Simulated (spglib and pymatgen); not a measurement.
Space group Cm (No. 8); a = 17.765 Å, b = 3.432 Å, c = 8.921 Å, α = 90.00°, β = 104.46°, γ = 90.00°

```tsv
atom	site	symmetry	x	y	z
Ti	2a	m	0.2936	0.5000	0.1493
Ti	2a	m	0.2075	0.0000	0.8514
Ti	2a	m	0.0002	0.5000	0.5015
Ti	2a	m	0.1642	0.0000	0.4932
Ti	2a	m	0.3373	0.5000	0.5088
In	2a	m	0.0069	0.0000	0.0145
S	2a	m	0.2588	0.0000	0.3321
S	2a	m	0.2422	0.5000	0.6694
S	2a	m	0.4246	0.5000	0.3370
S	2a	m	0.0764	0.0000	0.6645
S	2a	m	0.0884	0.5000	0.3292
S	2a	m	0.4121	0.0000	0.6722
S	2a	m	0.1621	0.5000	0.9977
S	2a	m	0.3388	0.0000	0.0040
```

List the strongest reflections for Cu Kα radiation (λ = 1.54184 Å).

Simulated powder pattern, Cu Kα, λ = 1.54184 Å (kinematic, ideal powder, no thermal factors, no anomalous dispersion; the 30 strongest lines at most, above 1 %, up to 2θ = 90°):

| 2θ (°) | d (Å) | I/Imax (%) | hkl |
|---|---|---|---|
| 20.56 | 4.319 | 43 | (002) |
| 20.65 | 4.302 | 36 | (-4 0 1) |
| 20.65 | 4.301 | 15 | (400) |
| 25.28 | 3.523 | 19 | (202) |
| 25.32 | 3.518 | 14 | (-4 0 2) |
| 26.48 | 3.366 | 14 | (110) |
| 28.94 | 3.086 | 25 | (111) |
| 30.80 | 2.903 | 19 | (-3 1 1) |
| 32.90 | 2.722 | 49 | (-6 0 2) |
| 33.38 | 2.684 | 100 | (311) |
| 34.58 | 2.594 | 18 | (112) |
| 34.60 | 2.593 | 47 | (-3 1 2) |
| 35.36 | 2.538 | 18 | (601) |
| 37.00 | 2.430 | 15 | (510) |
| 39.17 | 2.300 | 15 | (312) |
| 40.29 | 2.238 | 13 | (511) |
| 40.93 | 2.205 | 71 | (-3 1 3) |
| 41.95 | 2.154 | 35 | (602) |
| 45.86 | 1.979 | 22 | (-6 0 4) |
| 46.87 | 1.938 | 35 | (313) |
| 53.39 | 1.716 | 30 | (020) |
| 53.58 | 1.711 | 57 | (-9 1 1) |
| 55.93 | 1.644 | 11 | (314) |
| 58.36 | 1.581 | 20 | (-3 1 5) |
| 64.15 | 1.452 | 12 | (-6 2 2) |
| 64.75 | 1.440 | 14 | (006) |
| 70.12 | 1.342 | 14 | (622) |
| 72.98 | 1.296 | 10 | (-6 2 4) |
| 87.43 | 1.116 | 13 | (-9 1 7) |
| 88.69 | 1.103 | 12 | (026) |

Coordinates from mp-1217241 of the Materials Project (computed, not measured). Worked out with spglib and pymatgen to 0.01 Å.
